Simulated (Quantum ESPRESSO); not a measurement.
Rb₂TiCl₆, space group Fm-3m (No. 225):

```
Rb2TiCl6
1.0
    0.00000     4.99644     4.99644
    4.99644     0.00000     4.99644
    4.99644     4.99644     0.00000
Rb Ti Cl
2 1 6
Cartesian
  2.49822   2.49822   2.49822
  7.49466   7.49466   7.49466
  0.00000   0.00000   0.00000
  4.99644   4.99644   7.64156
  4.99644   4.99644   2.35132
  7.64156   4.99644   4.99644
  2.35132   4.99644   4.99644
  4.99644   7.64156   4.99644
  4.99644   2.35132   4.99644
```
Geometry: a computed entry of the Materials Project; it was not checked against measured cells. It is Rb2TiCl6 in Fm-3m; whether this form has been observed was not checked. Stability against distortions was not tested. The run has no spin polarisation.

```
site  Wyckoff letter  site symmetry
----  --------------  -------------
Rb                 c           -43m
Ti                 a           m-3m
Cl                 e            4mm
```

Cores are frozen. Against all-electron runs on small test molecules, this scheme's |Vzz| missed by −3 to −9 % on Cl.

Question: Where does symmetry force the field gradient to vanish or to be axial, and what does the PAW reconstruction of the field gradient on a scalar-relativistic PBE ground state (a modified build of Quantum ESPRESSO, JTH datasets) give?

Answer: 
```csv
site,by symmetry,Vzz (a.u.),η_Q
Rb,vanishes (cubic site),0,–
Ti,vanishes (cubic site),0,–
Cl,"axial, η = 0 (an axis of order 3 or more)",0.738,0.00
```
